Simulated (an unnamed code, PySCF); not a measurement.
Molecule: sum formula H2GeO2 (charge -1, doublet). 
Geometry from a B3LYP-D3(BJ)/def2-TZVP (unnamed code) optimisation:
```xyz
5

Ge    -0.0803    -0.0382     0.4889
O      0.5638    -1.2818    -0.8336
H      1.2247    -0.7893    -1.3335
O     -0.3012     1.4068    -0.7654
H     -0.7565     1.0123    -1.5180
```
Charge -1, spin multiplicity 2.

Total electronic energies in hartree. Cores are frozen in the correlated levels unless marked. UHF or UKS for open shells. No spin-orbit coupling. Frozen are the shells of the preceding noble gas and the d and f shells that filled before the atom's block. No relativistic terms. Basis-set limits of correlation are two-point, X^-3; Hartree-Fock from the larger set. The bracket is a focal-point correction in the basis named.

```json
[
 {"level": "SVWN5/def2-TZVPD", "program": "unnamed code", "energy (Eh)": "-2224.56866"},
 {"level": "PBE/def2-TZVPD", "program": "unnamed code", "energy (Eh)": "-2228.31758"},
 {"level": "PBE-D3(BJ)/def2-TZVPD", "program": "unnamed code + dftd3", "energy (Eh)": "-2228.32014"},
 {"level": "TPSS-D3(BJ)/def2-TZVPD", "program": "PySCF + dftd3", "energy (Eh)": "-2228.77155"},
 {"level": "PBE0/def2-SVP", "program": "unnamed code", "energy (Eh)": "-2227.88086"},
 {"level": "PBE0-D3(BJ)/def2-TZVP", "program": "unnamed code + dftd3", "energy (Eh)": "-2228.34946"},
 {"level": "PBE0/def2-TZVP", "program": "unnamed code", "energy (Eh)": "-2228.34724"},
 {"level": "PW6B95/def2-TZVPD", "program": "PySCF", "energy (Eh)": "-2229.94245"},
 {"level": "MN15-D3(BJ)/def2-TZVPD", "program": "PySCF + dftd3", "energy (Eh)": "-2228.94591"},
 {"level": "HSE06-D4/def2-TZVPD", "program": "unnamed code + dftd4", "energy (Eh)": "-2228.35524"},
 {"level": "HSE06/def2-TZVPD", "program": "unnamed code", "energy (Eh)": "-2228.35275"},
 {"level": "LC-wPBE-D3(BJ)/def2-TZVPD", "program": "unnamed code + dftd3", "energy (Eh)": "-2228.41893"},
 {"level": "MP2/6-31G*", "program": "unnamed code", "energy (Eh)": "-2226.41776"},
 {"level": "RI-MP2/aug-cc-pVTZ", "program": "unnamed code", "energy (Eh)": "-2227.01807"},
 {"level": "RI-MP2/aug-cc-pVQZ", "program": "unnamed code", "energy (Eh)": "-2227.07048"},
 {"level": "RI-MP2/cc-pVTZ", "program": "unnamed code", "energy (Eh)": "-2226.98338"},
 {"level": "RI-MP2/cc-pVQZ", "program": "unnamed code", "energy (Eh)": "-2227.05511"},
 {"level": "SCS-MP2/6-31G", "program": "unnamed code", "energy (Eh)": "-2226.18109"},
 {"level": "SCS-MP2/cc-pVTZ", "program": "unnamed code", "energy (Eh)": "-2226.97166"},
 {"level": "CCSD(T)/6-31G", "program": "unnamed code", "energy (Eh)": "-2226.20274"},
 {"level": "CCSD(T)/aug-cc-pVDZ", "program": "unnamed code", "energy (Eh)": "-2226.83434"},
 {"level": "CCSD(T)/cc-pVTZ", "program": "unnamed code", "energy (Eh)": "-2227.01723"},
 {"level": "RI-MP2/CBS(aug-cc-pVTZ,aug-cc-pVQZ)+[CCSD(T)-MP2]/aug-cc-pVDZ", "program": "unnamed code", "energy (Eh)": "-2227.1310"}
]
```

Totals of different functionals don't rank their quality; only differences between species are comparable.
